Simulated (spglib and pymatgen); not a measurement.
Space group Fddd, origin choice 1 (No. 70); a = 6.5899 Å, b = 8.9559 Å, c = 9.7876 Å, α = β = γ = 90.00°

```
atom  site  symmetry       x       y       z
----  ----  --------  ------  ------  ------
Gd      8b       222  0.5000  0.5000  0.5000
B      16f       .2.  0.0000  0.1869  0.0000
Ru     16g       ..2  0.0000  0.0000  0.1381
```

Q: Which reflections appear in the electron diffraction pattern down [011]?

A: one of each Friedel pair, out to 0.77 1/Å (kinematic intensities, thin crystal, no double diffraction; above 0.5 % of the strongest):

| hkl | g (1/Å) | d (Å) | I (%) |
|---|---|---|---|
| 0 2 -2 | 0.303 | 3.304 | 7.9 |
| 1 3 -3 | 0.479 | 2.089 | 67 |
| 1 -3 3 | 0.479 | 2.089 | 67 |
| 0 4 -4 | 0.605 | 1.652 | 2.8 |
| 400 | 0.607 | 1.647 | 100 |
| 3 3 -3 | 0.643 | 1.555 | 37 |
| 3 -3 3 | 0.643 | 1.555 | 37 |
| 4 2 -2 | 0.678 | 1.474 | 2.7 |
| 4 -2 2 | 0.678 | 1.474 | 2.7 |
| 1 5 -5 | 0.772 | 1.296 | 6.2 |
| 1 -5 5 | 0.772 | 1.296 | 6.2 |

Coordinates from mp-1095164 of the Materials Project (computed, not measured). Worked out with spglib and pymatgen to 0.01 Å.
